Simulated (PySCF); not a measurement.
B(H)(Br)(Et) (C2H6BBr), SMILES CCBBr. Atoms are numbered in the order given.

```xyz
10

B     -0.4315    -0.6158    -0.2060
H     -1.0121    -1.5905     0.2065
Br     0.2591     0.5560     1.1383
C     -0.2981    -0.2690    -1.7173
C     -0.3867    -1.4457    -2.6847
H      0.5894     0.3573    -1.9068
H     -1.1557     0.4196    -1.8844
H     -1.2979    -2.0396    -2.5144
H      0.4708    -2.1260    -2.5662
H     -0.3974    -1.1128    -3.7336
```

Coordinates come from a PBE0-D3(BJ)/def2-SVP optimisation. One conformer was computed; it need not be the lowest.

All values below come from PySCF with KT2/pcSseg-1.

GIAO shieldings, no solvent; atoms listed in one row are averaged. δ = σ(ref) − σ: ¹¹B against BF3 (σ = 89.8 ppm); ¹H against TMS (σ = 31.47 ppm); ¹³C against TMS (σ = 185.1 ppm), references at their B3LYP-D3(BJ)/def2-TZVP geometries, non-relativistic (without spin–orbit terms, shifts of atoms bonded to Cl or Br come out too high).

Q: Estimate the chemical shifts. (An estimate is asked for; the answer gives what the named calculation found.)

A: 
```csv
nucleus,atoms,count,δ (ppm)
¹¹B,B1,1,69.6
¹H,H2,1,7.81
¹H,H6,1,2.25
¹H,H7,1,1.55
¹H,"H8, H9, H10",3,1.53
¹³C,C4,1,34.7
¹³C,C5,1,13.6
```
